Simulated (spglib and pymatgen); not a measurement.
**Eu2Ta2O7 structure problem**

```yaml
crystal:
  lattice:
    - [1.99239, -13.67817, 0.00000]
    - [1.99239, 13.67817, 0.00000]
    - [0.00000, 0.00000, 5.71117]
  atoms:
    - { symbol: Eu, position: [0.71480, 0.28520, 0.75000] }
    - { symbol: Eu, position: [0.28520, 0.71480, 0.25000] }
    - { symbol: Eu, position: [0.55420, 0.44580, 0.25000] }
    - { symbol: Eu, position: [0.44580, 0.55420, 0.75000] }
    - { symbol: Ta, position: [0.15930, 0.84070, 0.25000] }
    - { symbol: Ta, position: [0.84070, 0.15930, 0.75000] }
    - { symbol: Ta, position: [0.05430, 0.94570, 0.75000] }
    - { symbol: Ta, position: [0.94570, 0.05430, 0.25000] }
    - { symbol: O, position: [0.20800, 0.79200, 0.49050] }
    - { symbol: O, position: [0.79200, 0.20800, 0.50950] }
    - { symbol: O, position: [0.79200, 0.20800, 0.99050] }
    - { symbol: O, position: [0.20800, 0.79200, 0.00950] }
    - { symbol: O, position: [0.65050, 0.34950, 0.25000] }
    - { symbol: O, position: [0.34950, 0.65050, 0.75000] }
    - { symbol: O, position: [0.10020, 0.89980, 0.49060] }
    - { symbol: O, position: [0.89980, 0.10020, 0.50940] }
    - { symbol: O, position: [0.89980, 0.10020, 0.99060] }
    - { symbol: O, position: [0.10020, 0.89980, 0.00940] }
    - { symbol: O, position: [0.54640, 0.45360, 0.75000] }
    - { symbol: O, position: [0.45360, 0.54640, 0.25000] }
    - { symbol: O, position: [0.00000, 0.00000, 0.50000] }
    - { symbol: O, position: [0.00000, 0.00000, 0.00000] }
```

Problem. Give the reciprocal lattice vectors (with 2π) and the volume of the Brillouin zone.

Solution. rows in 1/Å:
```
 1.5768  -0.2297   0.0000
 1.5768   0.2297   0.0000
 0.0000   0.0000   1.1002
```

Zone volume 0.7969 Å⁻³.

Problem. How many irreducible k-points remain of a Γ-centred 8×8×6 mesh, with time reversal?

Solution. 84 of 384.

The structure is the DFT-relaxed one (GGA, GGA+U or r2SCAN) of Materials Project entry mp-1191288. By spglib and pymatgen, symprec 0.01 Å.
